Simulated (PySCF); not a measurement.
Gas-phase reaction: 4 SnHF3 = 3 SnF2 + SnH4 + 3 F2

Method: PySCF energies (xtb for GFN2) plus ideal-gas RRHO corrections (1 bar). † marks an energy on the PBE0/def2-TZVP geometry and frequencies; other levels use their own. MP2 and CCSD(T) freeze the core. All species are closed-shell singlets. B3LYP is the form with VWN-RPA correlation. Sn: scalar-relativistic def2 core potential, no spin-orbit coupling. SnHF3: computed as isolated molecules; such fragments, hydroxides, amides, oligomers or adducts are transient or little studied in the gas. MP2 isn't extrapolated to the basis-set limit; its ΔH°(298 K) is 1819.5 kJ in def2-SVP and 1804.6 kJ in def2-TZVPP. CCSD(T) isn't extrapolated to the basis-set limit; its ΔH°(298 K) is 1666.4 kJ in def2-SVP and 1726.2 kJ in def2-TZVPP. The harmonic model lacks anharmonicity and excited electronic states, which grow with temperature; levels with a mode under 35 cm⁻¹ are left out.

| level | ΔE electronic, kJ | ΔH°(298 K), kJ | ΔS°(298 K), J/K | ΔG°(600 K), kJ |
|---|---|---|---|---|
| B3LYP/def2-TZVP† | 1638 | 1624 | 431 | 1369 |
| CCSD(T)/def2-SVP† | 1680 | 1666 | 431 | 1411 |
| GFN2-xTB | 696 | 700 | 370 | 483 |
| M06-2X/def2-TZVP† | 1880 | 1867 | 431 | 1612 |
| MP2/def2-SVP† | 1833 | 1819 | 431 | 1565 |
| MP2/def2-TZVPP† | 1818 | 1805 | 431 | 1550 |
| PBE0/def2-SVP† | 1602 | 1588 | 431 | 1334 |
| r2SCAN/def2-TZVP† | 1739 | 1725 | 431 | 1470 |
| LDA/def2-TZVP† | 1702 | 1688 | 431 | 1433 |
ΔH° is lowest at GFN2-xTB and highest at M06-2X/def2-TZVP†. No reference value is set beside these.
